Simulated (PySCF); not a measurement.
Gas-phase reaction: 2 SiH₄ + 5 C₂H₄ = 2 H₂CSiH₂ + 2 C₄H₁₀ (isobutane)

Computed with PySCF (xtb for GFN2) and rigid-rotor harmonic-oscillator thermochemistry at 1 bar. † marks an energy on the PBE0/def2-TZVP geometry and frequencies; other levels use their own. CCSD(T) freezes the core. All species are closed-shell singlets. B3LYP is the form with VWN-RPA correlation. H₂CSiH₂: computed as isolated molecules; such fragments, hydroxides, amides, oligomers or adducts are transient or little studied in the gas. CCSD(T) isn't extrapolated to the basis-set limit. The harmonic model lacks anharmonicity and excited electronic states, which grow with temperature; levels with a mode under 35 cm⁻¹ are left out. Internal rotation in C₄H₁₀ (isobutane) is treated as a harmonic vibration of one conformer, which makes the entropy rough.

ΔH° and ΔS° at 298 K: B3LYP/def2-TZVP† -136 kJ, -428 J/K; BLYP/def2-TZVP† -97 kJ, -428 J/K; CCSD(T)/def2-SVP† -212 kJ, -428 J/K; GFN2-xTB -259 kJ, -418 J/K; M06-2X/def2-TZVP† -218 kJ, -428 J/K; PBE/def2-SVP -256 kJ, -428 J/K.

**Question.** With the heat capacities included, give log10 K (1 bar) at 500, 800, 1000, 1200, 2000 K from B3LYP/def2-TZVP†, BLYP/def2-TZVP†, CCSD(T)/def2-SVP†, GFN2-xTB, M06-2X/def2-TZVP†, PBE/def2-SVP.

**Answer.** 
```
T (K)  B3LYP/def2-TZVP†  BLYP/def2-TZVP†  CCSD(T)/def2-SVP†  GFN2-xTB  M06-2X/def2-TZVP†  PBE/def2-SVP
-----  ----------------  ---------------  -----------------  --------  -----------------  ------------
500                -8.1            -12.2               -0.2       5.3                0.5           4.4
800               -13.2            -15.8               -8.3      -4.7               -7.9          -5.4
1000              -14.8            -16.9              -10.9      -8.0              -10.5          -8.6
1200              -15.8            -17.5              -12.5     -10.1              -12.3         -10.6
2000              -17.5            -18.6              -15.6     -14.0              -15.4         -14.4
```
